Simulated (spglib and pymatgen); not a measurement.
**Ba₂YbSbO₆ structure problem**

Consider the following.

```cif
data_Ba2O6SbYb
_chemical_formula_sum 'Ba2 Yb1 Sb1 O6'
_space_group_name_H-M_alt 'P 1'
_space_group_IT_number 1
_cell_length_a 6.04643
_cell_length_b 6.04643
_cell_length_c 6.04643
_cell_angle_alpha 60.000
_cell_angle_beta 60.000
_cell_angle_gamma 60.000
loop_
_space_group_symop_operation_xyz
  'x, y, z'
loop_
_atom_site_label
_atom_site_type_symbol
_atom_site_fract_x
_atom_site_fract_y
_atom_site_fract_z
_atom_site_occupancy
Ba1 Ba 0.75000 0.75000 0.75000 1
Ba2 Ba 0.25000 0.25000 0.25000 1
Yb1 Yb 0.50000 0.50000 0.50000 1
Sb1 Sb 0.00000 0.00000 0.00000 1
O1 O 0.76526 0.23474 0.76526 1
O2 O 0.23474 0.76526 0.23474 1
O3 O 0.76526 0.23474 0.23474 1
O4 O 0.23474 0.76526 0.76526 1
O5 O 0.76526 0.76526 0.23474 1
O6 O 0.23474 0.23474 0.76526 1
```

Task: Find the space group, the conventional cell and the occupied Wyckoff positions.

Result: Cubic, point group m-3m, Pearson symbol cF40; the primitive cell holds 10 atoms. Sites, in one of the equivalent choices of origin:

Space group Fm-3m (No. 225); a = b = c = 8.5510 Å, α = β = γ = 90.00°

```csv
atom,site,symmetry,x,y,z
Ba,8c,-43m,0.2500,0.2500,0.2500
Yb,4b,m-3m,0.5000,0.5000,0.5000
Sb,4a,m-3m,0.0000,0.0000,0.0000
O,24e,4m.m,0.0000,0.0000,0.2347
```

The structure is the DFT-relaxed one (GGA, GGA+U or r2SCAN) of Materials Project entry mp-14294. Analysis: spglib and pymatgen, 0.01 Å.
